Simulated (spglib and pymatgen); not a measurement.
## La4Co2Sn5 in C2/m

```cif
data_Co4La8Sn10
_chemical_formula_sum 'La8 Co4 Sn10'
_space_group_name_H-M_alt 'C2/m'
_space_group_IT_number 12
_space_group_name_Hall '-C 2y'
_cell_length_a 14.33509
_cell_length_b 4.64282
_cell_length_c 11.15808
_cell_angle_alpha 90.000
_cell_angle_beta 128.205
_cell_angle_gamma 90.000
loop_
_space_group_symop_operation_xyz
  'x, y, z'
  '-x, -y, -z'
  '-x, y, -z'
  'x, -y, z'
  'x+1/2, y+1/2, z'
  '-x+1/2, -y+1/2, -z'
  '-x+1/2, y+1/2, -z'
  'x+1/2, -y+1/2, z'
loop_
_atom_site_label
_atom_site_type_symbol
_atom_site_symmetry_multiplicity
_atom_site_Wyckoff_symbol
_atom_site_fract_x
_atom_site_fract_y
_atom_site_fract_z
_atom_site_occupancy
La1 La 4 i 0.06255 0.00000 0.72229 1
La2 La 4 i 0.16850 0.50000 0.28421 1
Co1 Co 4 i 0.22717 0.00000 0.14066 1
Sn1 Sn 4 i 0.34638 0.00000 0.02213 1
Sn2 Sn 4 i 0.37333 0.00000 0.44203 1
Sn3 Sn 2 a 0.00000 0.00000 0.00000 1
```

Problem. Decompose the zone-centre vibrations into irreducible representations and say which are IR or Raman active.

Solution. Point group 2/m, 11 atoms in the primitive cell, 33 modes. Γ = 10Ag + 5Bg + 6Au + 12Bu. Acoustic: Au + 2Bu. IR active: 5Au + 10Bu. Raman active: 10Ag + 5Bg. Silent: none. (Labels as in phonopy's character tables, standard setting.)

Problem. State what symmetry allows for the dielectric, piezoelectric and elastic tensors.

Solution. 
```
Item                                                                                                         Value
------------------------  ----------------------------------------------------------------------------------------
Point group                                                                                                    2/m
Centre of inversion                                                                                            yes
Chiral (Sohncke) group                                                                                          no
Spontaneous polarisation                                                                                 forbidden
Dielectric tensor                                                       4 independent; non-zero ε11, ε22, ε33, ε13
Piezoelectric tensor                                                                                      all zero
Elastic tensor            13 independent; non-zero C11, C12, C13, C15, C22, C23, C25, C33, C35, C44, C46, C55, C66
```

(Cartesian frame: b along y, a along x; Voigt indices.)

Structure: Materials Project mp-1206347, relaxed with DFT. (spglib and pymatgen; tolerance 0.01 Å.)
